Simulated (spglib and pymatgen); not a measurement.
The cell below is in an arbitrary setting: basis, origin, orientation and order of atoms are not standard.

```
CELL_PARAMETERS angstrom
     -5.71211    -0.58484    -2.60280
      2.07030    -4.55484     2.85925
     -8.95375    -2.53873     2.43891
ATOMIC_POSITIONS crystal
  Cu 0.93858 0.67158 0.90697
  Cu 0.43858 0.17158 0.90697
  Cu 0.43858 0.67158 0.40697
  Cu 0.93858 0.17158 0.90697
  Eu 0.93858 0.92158 0.53197
  Eu 0.93858 0.42158 0.28197
  O  0.64974 0.99832 0.87761
  O  0.38090 0.78716 0.26203
  O  0.22742 0.84484 0.58877
  O  0.49626 0.05600 0.70435
  O  0.22742 0.34484 0.93633
  O  0.64974 0.49832 0.22517
  O  0.38090 0.28716 0.10959
  O  0.49626 0.55600 0.55191
```

Question: Reduce this cell to its standard setting and name the space group.

Answer: Tetragonal, point group 4/m, Pearson symbol tI28; the primitive cell holds 14 atoms. Sites, in one of the equivalent choices of origin:

Space group I4₁/a, origin choice 1 (No. 88); a = b = 5.763 Å, c = 9.621 Å, α = β = γ = 90.00°

```json
[
 {"atom": "Eu", "site": "4a", "symmetry": "-4..", "x": "0.0000", "y": "0.0000", "z": "0.0000"},
 {"atom": "Cu", "site": "8d", "symmetry": "-1", "x": "0.2500", "y": "0.0000", "z": "0.3750"},
 {"atom": "O", "site": "16f", "symmetry": "1", "x": "0.2212", "y": "0.1444", "z": "0.2012"}
]
```

Coordinates from mp-9418 of the Materials Project (computed, not measured). By spglib and pymatgen, symprec 0.01 Å.
